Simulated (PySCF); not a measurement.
Highest occupied level (eV) of eight compounds of closed-shell metals: PBE beside HF, computed with PySCF for isolated molecules in the bases named; differences from unrounded values. The eight are the first of their class met in an unordered collection, after screening for sound electronic states; none was chosen by its value. Each molecule has one DFT geometry for both levels.

```tsv
molecule	basis	HF	PBE	difference
Al(H)(F)2(AsH3) (AlAsF₂H₄), SMILES [AsH3].[F][AlH][F] (of its parts, which are bonded in the computed structure), neutral, multiplicity 1	def2-TZVP	-11.67	-7.33	4.34
Ga(OH)3(OH2) (GaH5O4), SMILES O.[OH][Ga]([OH])[OH] (of its parts, which are bonded in the computed structure), neutral, multiplicity 1	def2-TZVP	-12.79	-6.61	6.18
Al(AsH2)(F)(OMe) (CH5AlAsFO), SMILES [O](C)[Al]([AsH2])[F]	def2-TZVP	-9.97	-6.62	3.36
Ga(F)(OMe)(NH2) (CH₅FGaNO), SMILES [Ga]([NH2])([F])[O]C	def2-TZVP	-11.43	-6.28	5.15
AlClH4O2SSi, SMILES [OH][Al]([OH])[S][SiH2]Cl	def2-TZVP	-10.51	-6.52	4.00
Zn(F)(Et) (C2H5FZn), SMILES C[CH2][Zn][F]	def2-TZVP	-10.60	-6.94	3.66
Al(H)(OH)2(AsH3) (AlAsH6O2), SMILES [AsH3].[OH][AlH][OH] (of its parts, which are bonded in the computed structure), neutral, multiplicity 1	def2-TZVP	-10.82	-6.44	4.38
Al(H)2(Cl)(OMe2) (C₂H₈AlClO), SMILES COC.[AlH2][Cl] (of its parts, which are bonded in the computed structure), neutral, multiplicity 1	def2-TZVP	-10.68	-6.25	4.42
```

PBE lies below HF in 0 and above it in 8 of the eight; the mean signed difference is 4.44 and the largest 6.18 eV.
